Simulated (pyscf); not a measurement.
Single points on ωB97X-D3(BJ)/def2-SVP structures (PySCF, gas phase). Correlated levels are frozen-core, on RHF or UHF. ΔMP2 is the change of the MP2 total energy from the triple- to the quadruple-zeta basis.

Task: For HO–SiH₂–Cl → :HSi–Cl [singlet] + H₂O, a 1,1-elimination (singlet surface; O–Si, H–Si broken, H–O formed), PBE/def2-TZVP gives ΔE‡ = 70.5 kcal/mol and ΔE = +67.7 kcal/mol (zero: the reactant's lowest minimum found). In which direction and how far do B3LYP-D3(BJ)/def2-TZVP, PBE0-D3(BJ)/def2-TZVP, CCSD(T)/def2-TZVPP + ΔMP2(QZVPP) move these?

Result: B3LYP-D3(BJ): ΔE‡ = 79.6 kcal/mol, ΔE = +70.3 kcal/mol; PBE0-D3(BJ): ΔE‡ = 78.5 kcal/mol, ΔE = +72.3 kcal/mol; CCSD(T): ΔE‡ = 82.7 kcal/mol, ΔE = +70.1 kcal/mol. PBE's barrier lies under all of them, by 8.0 to 12.2 kcal/mol. Its reaction energy lies under all of them, by 2.4 to 4.6 kcal/mol. Low barriers are usual for a GGA, whose delocalisation error favours stretched bonds. On the product side the descent ends in an adduct with a O–Si contact, 18.2 kcal/mol under the separated species and 27.6 kcal/mol under the saddle at ωB97X-D3(BJ)/def2-TZVP. What is counted as broken (O–Si) persists as a longer contact in the product adduct; parting that adduct is a step of its own. One saddle was located; it need not be the lowest between these sides. The CCSD(T) − MP2 part came from the unnamed code, without density fitting, on the same reference.
